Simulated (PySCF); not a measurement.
C2H6As, SMILES C[As]C, multiplicity 2.

Coordinates come from a B3LYP-D3(BJ)/def2-SVP optimisation. The isomer is the one that the SMILES or the coordinates give; other isomers of the formula were not compared.

Calculation: M06-2X/def2-TZVPD run with PySCF.

Computed frontier levels, dipole moment and polarisability:
The α spin, highest occupied and lowest empty level is -6.80 and 0.59 eV and the β spin, highest occupied and lowest empty level is -8.24 and -1.40 eV. The dipole moment is 1.12 D. The quadrupole, principal values (traceless, Buckingham form, about the centre of nuclear charge) is -2.03, 0.05, 1.97 D·Å and the mean static polarisability comes out as 59.9 bohr³ (8.87 Å³). The polarisability, principal values is 50.2, 60.6, 68.8 bohr³ and the ⟨S²⟩ comes out as 0.756 (pure state 0.75).
